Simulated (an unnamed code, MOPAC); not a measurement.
Dimer: FH2Sb (SMILES [F][SbH2]) (first 4 atoms) with FH2Sb (SMILES [F][SbH2]); geometry from B3LYP-D3(BJ)/def2-TZVP, rigid monomers moved along the line of their centres of mass till F1···Sb6 is 3.31 Å.
(charge 0, multiplicity 1):
```xyz
8

F      1.0039    -0.0292     0.9128
Sb    -0.7070    -0.0093    -0.0477
H     -1.1484    -1.5950     0.4409
H      0.0398    -0.6568    -1.4681
F     -0.8947     0.1060     3.2538
Sb     0.7816    -0.2586     4.2062
H      0.9016    -1.8759     3.6422
H     -0.0856    -0.8105     5.5983
```

Interaction energies are E(AB) − E(A) − E(B) at the monomers' geometry in the complex; basis-set methods are counterpoise corrected.

The state reached by PM6, PM7 isn't checked; PM7 holds dispersion and hydrogen-bond terms.

Codes used: unnamed code (Gaussian basis) for Hartree–Fock, density functionals and correlated methods; MOPAC for PM6, PM7 (differences of heats of formation). Values without a source in brackets are computed. In def2 rows elements past Kr take small-core potentials, without spin–orbit coupling.

**Question.** What interaction energy does wB97X-V/def2-TZVPPD give?

**Answer.** -27 kJ/mol

**Question.** What is the computed interaction energy (PM7)?

**Answer.** -10 kJ/mol

**Question.** Give the interaction energy at the level PM6.

**Answer.** -22 kJ/mol

The unnamed code is a first-principles code.
